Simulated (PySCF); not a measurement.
Gas-phase reaction: 2 GeCl4 + 3 H2 ⇌ Ge2H6 + 4 Cl2

Computed with PySCF and rigid-rotor harmonic-oscillator thermochemistry at 1 bar. † marks an energy on the PBE0/def2-TZVP geometry and frequencies. MP2 freezes the core. All species are closed-shell singlets. Ge: all electrons, no relativistic terms. MP2 isn't extrapolated to the basis-set limit.

LDA/def2-TZVP† gives ΔH°(298 K) = 1083 kJ.

What do MP2/def2-TZVPP†, PBE0/def2-QZVP†, M06-2X/def2-TZVP† give?

MP2/def2-TZVPP†: 1258 kJ; PBE0/def2-QZVP†: 1109 kJ; M06-2X/def2-TZVP†: 1240 kJ. For scale, ΔH°(298 K) is 1083 kJ at this level, 1157 kJ at ωB97M-V/def2-TZVP†, and runs from 1053 to 1286 kJ over the 19 levels computed.
